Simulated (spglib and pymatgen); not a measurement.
Space group Cmcm (No. 63); a = 4.254 Å, b = 11.076 Å, c = 4.143 Å, α = 90.00°, β = 90.00°, γ = 90.00°

| atom | site | symmetry | x | y | z |
|---|---|---|---|---|---|
| Gd | 4c | m2m | 0.0000 | 0.3559 | 0.2500 |
| Ga | 4c | m2m | 0.0000 | 0.0697 | 0.2500 |

Task: What layers does a cut along (110) meet, and what is the surface unit cell?

Result: Surface mesh 4.143 Å × 5.933 Å, angle 90.0°, area 24.58 Å². The stacking repeats (up to a lateral shift) every 3.971 Å. Layers (atoms within 0.1 Å grouped), per mesh:

```tsv
layer	height (Å)	atoms	gap to next (Å)
1	0.00	Gd	1.14
2	1.14	Ga	0.55
3	1.69	Ga	1.14
4	2.83	Gd	1.14
```

Structure: Materials Project mp-20353, relaxed with DFT. (spglib and pymatgen; tolerance 0.01 Å.)
